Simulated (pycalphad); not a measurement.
An equivalent pycalphad script:

```python
from pycalphad import Database, equilibrium, calculate, variables as v
import numpy as np
db = Database('COST507.tdb')
comps = ['AL', 'ZN', 'VA']
phases = ['FCC_A1', 'HCP_ZN', 'LIQUID']
eq = equilibrium(db, comps, phases, {v.X('ZN'): 0.0344, v.T: np.arange(1100, 349, -20), v.P: 101325, v.N: 1}, output=['HM', 'SM'])
```

All values are pycalphad results on the COST 507 light-alloy database (1999) (1 atm), not direct measurements. The data set is of 1999 and partly superseded. Phase fractions are per mole of atoms. Kinetics are ignored, which matters at the lower temperatures.

Results at three of the temperatures:

```
T = 640.00 K, P = 101325 Pa, N = 1 mol of atoms
G = -22577 J/mol, H = 9548 J/mol, S = 50.20 J/(mol K)  (SER reference)
chemical potentials (J/mol): Al -22060, Zn -37110
phase             fraction      x(Al)      x(Zn)
FCC_A1              1.0000     0.9656     0.0344
```

```
T = 460.00 K, P = 101325 Pa, N = 1 mol of atoms
G = -14325 J/mol, H = 4588 J/mol, S = 41.11 J/(mol K)  (SER reference)
chemical potentials (J/mol): Al -14079, Zn -21221
phase             fraction      x(Al)      x(Zn)
FCC_A1              1.0000     0.9656     0.0344
```

```
T = 380.00 K, P = 101325 Pa, N = 1 mol of atoms
G = -11240 J/mol, H = 2311 J/mol, S = 35.66 J/(mol K)  (SER reference)
chemical potentials (J/mol): Al -11068, Zn -16088
phase             fraction      x(Al)      x(Zn)
FCC_A1              0.9852     0.9801     0.0199
HCP_ZN              0.0148     0.0013     0.9987
```

Changes of the phase set, refined by bisection:

```tsv
T (K)	phases above	phases below
920.2	liquid	fcc + liquid
902.2	fcc + liquid	fcc
424.3	fcc	fcc + hcp (Zn)
```

FCC_A1 is fcc; HCP_ZN is hcp (Zn).
